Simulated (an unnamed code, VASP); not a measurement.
# HfGeO3 in two plane-wave programs, part 2 of 2

Wanted: the spread between two codes on one cell, functional and k mesh. The cell is generated by rule, not measured, and may not be a known phase. The two relaxations start from unlike cells of this crystal (the structure described is the unnamed code's start), so only their ends are compared.

VASP 6.6.1 and the unnamed code.

So far: Set-up; VASP: relaxation of cell and atoms, PBEsol.

The structure was built from a prototype and need not be the compound's stable phase.

### Step 3. The unnamed code: relaxation of cell and atoms, PBEsol

Level of this step: the unnamed code beside VASP: Kohn-Sham DFT, plane waves, PBEsol (unnamed code).

The unnamed code runs on its default PAW (the set named soft_2) files.

Its own start cell and the same functional and mesh now go to the unnamed code, which takes its cutoff from its data sets.

input.yaml reads:

```yaml
crystal:
  lattice:
    - [-4.0652779879, 0.0, 0.0]
    - [0.0, -4.0652779879, -4.0652779879]
    - [0.0, -4.0652779879, 4.0652779879]
  atoms:
    - { symbol: Hf, position: [0.5, 0.0, 0.5] }
    - { symbol: Hf, position: [0.5, 0.5, 0.0] }
    - { symbol: Ge, position: [0.0, 0.5, 0.5] }
    - { symbol: Ge, position: [0.0, 1.0, 1.0] }
    - { symbol: O, position: [1.0, 0.0, 0.5] }
    - { symbol: O, position: [1.0, 0.5, 0.0] }
    - { symbol: O, position: [0.5, 0.8237956914, 0.1762043086] }
    - { symbol: O, position: [0.5, 0.1762043086, 0.8237956914] }
    - { symbol: O, position: [0.5, 0.6762043086, 0.6762043086] }
    - { symbol: O, position: [0.5, 0.3237956914, 0.3237956914] }
kpoints:
  mp_grid: { grid: [6, 4, 4] }
hamiltonian:
  xc: pbesol
scf:
  occupations: { method: fixed }
output:
  forces: true
  stress: true
  eigenvalues: true
relax:
  adjacent_minimum: "off"
  f_tol: 0.002
  max_steps: 120
  cell: { stress_tol: 0.03 }
```

The run is started by

```
> dft run input.yaml --threads 4 --pin off --max-ram 7168MiB --backend cpu --events-out ev --progress --plain --runs-dir out
```

Numbers of over 12 decimals in the logs are rounded to 6 here.

What it wrote:

```text
Engine: dft, aarch64-unknown-linux-gnu
Pseudopotentials: kind: paw
Pseudopotential: Hf, paw, valence charge 26, recommended cutoff 420 eV (normal), Hf.paw
Pseudopotential: Ge, paw, valence charge 14, recommended cutoff 420 eV (normal), Ge.paw
Pseudopotential: O, paw, valence charge 6, recommended cutoff 420 eV (normal), O.paw
Functional definition: PBEsol
  exchange = pbesol_x
  correlation = pbesol_c
Crystal: 10 atoms, lattice volume = 134.370 Å³
Basis set: ecut = 420 eV, 2665 PW (Γ), exchange–correlation on 60×80×80 points (8 copies of the dense FFT grid, shifted against one another)
Bands: 70, of which v1, the nominal top of the filled ones, is band 58 counted from 1 (57 counted from 0)
Symmetry: 16 space group operations
Space group: P4/mbm (ITA 127), of the structure as read, at distance tolerance 5.1e-5 Å
k-points: 24 of 96
Non-local potential: Hf, projectors of the file, l = 0: 3, l = 1: 2, l = 2: 2, l = 3: 3
Non-local potential: Ge, projectors of the file, l = 0: 2, l = 1: 2, l = 2: 3, l = 3: 1
Non-local potential: O, projectors of the file, l = 0: 2, l = 1: 2, l = 2: 1
PAW form: soft (Blöchl's): semilocal exchange-correlation on the pseudo side does not see the compensation charge
PAW frozen core: Hf, regenerated for the run's functional, and the local potential with it (the file was generated under x = pbe(κ = 0.804, μ = 0.219515), c = pbe(β = 0.066725))
PAW frozen core: Ge, regenerated for the run's functional, and the local potential with it (the file was generated under x = pbe(κ = 0.804, μ = 0.219515), c = pbe(β = 0.066725))
PAW frozen core: O, regenerated for the run's functional, and the local potential with it (the file was generated under x = pbe(κ = 0.804, μ = 0.219515), c = pbe(β = 0.066725))
PAW one-centre angular grid: Hf, 590 points (default); XC on 64 Gauss nodes
PAW one-centre angular grid: Ge, 590 points (default); XC on 64 Gauss nodes
PAW one-centre angular grid: O, 110 points (default); XC on 64 Gauss nodes
Initial density: superposition of atomic densities (neutral atoms: chi_scale 0, normalization atom), corrected by the library's trained network
Initial wavefunctions: pseudopotential atomic-orbital guess
Functional: x = pbesol(κ = 0.804, μ = 0.123457), c = pbesol(β = 0.046)
SCF iter   1: F=—  HF=-43075.523321 eV  |F-HF|=—  |Δ(HF+E_count)|=         —  Δρ=1.50e-2  dr2=2.78e-1  ethr=1.77e-3  ⟨swp⟩=4.0  Hψ=4715  notcnv=0  defer=208
preconditioner: auto → Resta (q_TF=auto, 2.662 Å⁻¹)  ε∞=4.7  [insulator: Δε(μ)=1.309 eV  Ē_g=17.655 eV  n_scr=38 (ndim 8)  ℏωp=33.9 eV  f_vac=0.008  ε∞_Penn≈4.7]
SCF iter   2: F=—  HF=-43075.459395 eV  |F-HF|=—  |Δ(HF+E_count)|=   6.39e-2  Δρ=4.03e-3  dr2=3.38e-2  ethr=2.40e-4  ⟨swp⟩=2.1  Hψ=2857  notcnv=0  defer=240
SCF iter   3: F=—  HF=-43075.452074 eV  |F-HF|=—  |Δ(HF+E_count)|=   7.32e-3  Δρ=2.01e-3  dr2=1.12e-2  ethr=2.92e-5  ⟨swp⟩=2.0  Hψ=1990  notcnv=0  defer=239
SCF iter   4: F=—  HF=-43075.449413 eV  |F-HF|=—  |Δ(HF+E_count)|=   2.66e-3  Δρ=8.34e-4  dr2=1.24e-3  ethr=9.63e-6  ⟨swp⟩=2.6  Hψ=2428  notcnv=0  defer=240
SCF iter   5: F=—  HF=-43075.448527 eV  |F-HF|=—  |Δ(HF+E_count)|=   8.86e-4  Δρ=2.49e-4  dr2=9.08e-5  ethr=1.07e-6  ⟨swp⟩=2.0  Hψ=2983  notcnv=0  defer=234
SCF iter   6: F=—  HF=-43075.448394 eV  |F-HF|=—  |Δ(HF+E_count)|=   1.34e-4  Δρ=6.91e-5  dr2=6.68e-6  ethr=7.82e-8  ⟨swp⟩=2.0  Hψ=2836  notcnv=0  defer=131
SCF iter   7: F=—  HF=-43075.448392 eV  |F-HF|=—  |Δ(HF+E_count)|=   1.71e-6  Δρ=2.62e-5  dr2=1.05e-6  ethr=5.76e-9  ⟨swp⟩=2.1  Hψ=2820  notcnv=0  defer=131
SCF iter   8: F=—  HF=-43075.448392 eV  |F-HF|=—  |Δ(HF+E_count)|=   3.68e-7  Δρ=9.54e-6  dr2=1.45e-7  ethr=9.04e-10  ⟨swp⟩=2.0  Hψ=2927  notcnv=0  defer=131
SCF iter   9: F=-43075.448392 eV  HF=-43075.448392 eV  |F-HF|=3.58e-8  |Δ(HF+E_count)|=   8.88e-9  Δρ=5.76e-6  dr2=4.22e-8  ethr=8.62e-11  ⟨swp⟩=9.5  Hψ=7347  notcnv=0
SCF 1 converged in 9 iterations: F = -43075.448392 eV  dr2 = 4.22e-8
  greatest PAW one-centre occupation: 0.999 electrons in one spin orbital (limit 2), on the Hf atom at site 1 (counted from 0), in its partial waves of l = 3
relax step   1: F+E_penalty+E_count = -43075.44839214 eV  Δ(F+E_penalty+E_count) = +0.000e0 eV  max|allowed force component| = 1.602e-2 eV/Å  Δτ_max = 0.0000 Å  P = -7.770 GPa  Ω = 134.370 Å³  (9 SCF iters, dr2 threshold 1.00e-7 eV, accepted)
[...]
relax step   7: F+E_penalty+E_count = -43075.68056593 eV  Δ(F+E_penalty+E_count) = -1.151e-3 eV  max|allowed force component| = 5.408e-4 eV/Å  Δτ_max = 0.0014 Å  P = -0.018 GPa  Ω = 126.971 Å³  energy of the carried Pulay correction = +8.949e-4 eV  (5 SCF iters, dr2 threshold 3.10e-7 eV, accepted)
[...]
relax step   8: F+E_penalty+E_count = -43075.67968736 eV  Δ(F+E_penalty+E_count) = +8.786e-4 eV  max|allowed force component| = 4.943e-4 eV/Å  Δτ_max = 0.0000 Å  P = -0.025 GPa  Ω = 126.971 Å³  stress off target by 2.56e-2 GPa  SCF on the basis re-selected at this cell (its energy is not comparable with the rows above)  (7 SCF iters)
basis re-selected at this cell: Δ(F+E_penalty+E_count) = +8.786e-4 eV, ΔP = -0.007 GPa vs the last step (what re-selecting the basis moved, of the pressure what is left beyond the Pulay correction that the steps carried, after the strain that the cell walked since its last selection, with what the two solves' SCF thresholds leave and, on support functions, any second-order correction that the steps lacked; it is no m [...]
SCF converged after 7 iterations
Free energy (F): -43075.679687 eV
Harris-Foulkes:  -43075.679687 eV  (|F-HF|=7.28e-12)
Internal energy: -43075.679687 eV  (E = F + TS)
E sigma→0 (E₀):  -43075.679687 eV
Fermi energy:    11.434663 eV
--- Per-component energies (eV) ---
  E_band       = -374.660387
  E_kinetic    = 2105.320690
  E_local      = -18085.966160  (includes V_loc(G=0)·N_el)
  E_nonlocal   = -1357.538404
  E_hartree    = 8076.906421
  E_xc         = -1180.278209
  E_vxc        = -1218.853491  (∫ρ·V_xc dr)
  E_paw        = -18471.064118  (= ΣΔE_a)
  E_vpaw       = 2028.548879  (= ΣTr[D̂ρ^β])
  E_aug_tail   = 0.015212  (compensation charges beyond the density's cutoff)
  E_ewald      = -14167.624901
  E_core_change = 4.549783  (= ΣΔE_core)
  E_smearing   = -0.000000  (= −TS)
  E_closure    = -0.000000  (closes the sum)
  Σ components = -43075.679687   (vs F -43075.679687, Δ=0.00e0)
--- Forces (eV/Å), atoms counted from 1 ---
  atom   1  Hf     0.00000000     0.00000000     0.00000000
  atom   2  Hf    -0.00000000     0.00000000     0.00000000
  atom   3  Ge    -0.00000000     0.00000000    -0.00000000
  atom   4  Ge    -0.00000000     0.00000000    -0.00000000
  atom   5  O      0.00000000     0.00000000    -0.00000000
  atom   6  O      0.00000000     0.00000000    -0.00000000
  atom   7  O     -0.00000000     0.00000000    -0.00049432
  atom   8  O      0.00000000     0.00000000     0.00049432
  atom   9  O     -0.00000000     0.00049432    -0.00000000
  atom  10  O      0.00000000    -0.00049432     0.00000000
  max |Σ_I F_I| component: 2.60e-18 eV/Å
--- Stress (GPa, compression-positive) ---
       -0.024086      -0.000000       0.000000
       -0.000000      -0.025644       0.000000
        0.000000       0.000000      -0.025644
  P = ⅓ Tr σ = -0.0251 GPa (-0.251 kbar)
--- Band table (eV; the first three rows and the last of 24) ---
  k-point 0: bands = [... 54 lower, 9.8936, 10.0929, 10.6150, 10.6150, 14.8439, 14.8439, 14.8869, 14.8869, ... 8 higher]
  k-point 1: bands = [... 54 lower, 9.9945, 10.0303, 10.4751, 10.5493, 14.3104, 14.7133, 14.9519, 15.1831, ... 8 higher]
  k-point 2: bands = [... 54 lower, 9.9025, 9.9025, 10.7392, 10.7392, 13.9067, 13.9067, 15.1111, 15.1111, ... 8 higher]
  k-point 23: bands = [... 54 lower, 9.8754, 9.8754, 11.0277, 11.0277, 13.2063, 13.2063, 16.1579, 16.1579, ... 8 higher]
--- Relaxed structure (6 steps of the walk, 6 accepted, 2 SCFs on fresh bases) ---
  F+E_penalty+E_count = -43075.67968736 eV   max|allowed force component| = 4.943e-4 eV/Å   (the final SCF, on the basis selected at the relaxed cell)
  cell:  # Å, volume = 126.9707 Å³
    - [-4.070501, 0, 0]
    - [0, -3.949233, -3.949233]
    - [0, -3.949233, 3.949233]
  atoms:
    - { symbol: Hf, position: [0.5, 0.0, 0.500000] }
    - { symbol: Hf, position: [0.5, 0.500000, 0.0] }
    - { symbol: Ge, position: [0, 0.500000, 0.500000] }
    - { symbol: Ge, position: [0, 1.000000, 1.000000] }
    - { symbol: O, position: [1.0, 0.0, 0.500000] }
    - { symbol: O, position: [1.0, 0.500000, 0.0] }
    - { symbol: O, position: [0.5, 0.829851, 0.170149] }
    - { symbol: O, position: [0.5, 0.170149, 0.829851] }
    - { symbol: O, position: [0.5, 0.670149, 0.670149] }
    - { symbol: O, position: [0.5, 0.329851, 0.329851] }
```

Wall time 36 s (4 threads of Arm Neoverse V1, shared host).

### Step 4. Comparison

Known differences besides the potentials themselves: fixed occupations in the unnamed code, narrow Gaussian smearing in VASP; the data sets hold 116 valence electrons in the unnamed code (on its default PAW (the set named soft_2) files) and 84 in VASP; the cutoff is 420 eV in the unnamed code and 600 eV in VASP; the unnamed code makes its cores anew for this functional, VASP keeps those of its PBE data sets; the unnamed code adds a Pulay correction to the stress that steers its cell, VASP none. Total energies have different zeros and are not compared.

Both answers:

| quantity | unnamed code | VASP | difference |
| --- | --- | --- | --- |
| volume (Å³) | 126.97 | 125.88 | +0.87 % |
| edge a after relaxation, in the typed setting (Å) | 4.071 | 4.060 | +0.25 % |
| edge b after relaxation, in the typed setting (Å) | 5.585 | 5.568 | +0.31 % |

### Step 5. What came out

```yaml
difference_in_volume_relaxation_of_cell_and_atoms_pbesol: 0.87 %
```

The difference in volume is 0.87 % (relaxation of cell and atoms, PBEsol), within the 1.2 % picked in this series as the mark of a large difference, as far as the stopping tolerances let one tell. The data sets hold unlike numbers of valence electrons (116 in the unnamed code and 84 in VASP), so part of the differences may come from the potentials. 1 further pair of this series is not shown here. Such differences can come from data sets, numerical settings and the points named under the comparisons, not from the functional's error against experiment.

[Lines on the potential files, build, host, timing and source positions are cut from VASP's logs without a mark.]

[Logs are printed without paths, hosts, clocks, repeated set-up lines and the standing remarks that a program may print on its own settings, such as how far it seeks lower states.]

[Hosts, paths, dates, database ids (printed as entryN), source tags and the programs' standing remarks are cut or masked in the printed files.]

[VASP runs that did not converge can be left out without a line of their own.]
